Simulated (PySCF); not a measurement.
Gas-phase reaction: AlH2Cl + 2 AlCl2 + HCl ⇌ 3 AlHCl2

Method: PySCF energies plus ideal-gas RRHO corrections (1 bar). † marks an energy on the PBE0/def2-TZVP geometry and frequencies; other levels use their own. 6-31G* has spherical d functions here. Open shells (unrestricted): AlCl2 (multiplicity 2); the rest are closed-shell singlets. AlH2Cl, AlHCl2: computed as isolated molecules; such fragments, hydroxides, amides, oligomers or adducts are transient or little studied in the gas.

ωB97X-V/def2-TZVP† gives ΔH°(298 K) = -431 kJ.

Q: What do HF/6-31G*, HF/def2-TZVP†, M06-2X/def2-TZVP† give?

A: HF/6-31G*: -358 kJ; HF/def2-TZVP†: -352 kJ; M06-2X/def2-TZVP†: -396 kJ. For scale, ΔH°(298 K) is -431 kJ at this level, -431 kJ at ωB97M-V/def2-TZVP†, and runs from -517 to -352 kJ over the 20 levels computed.
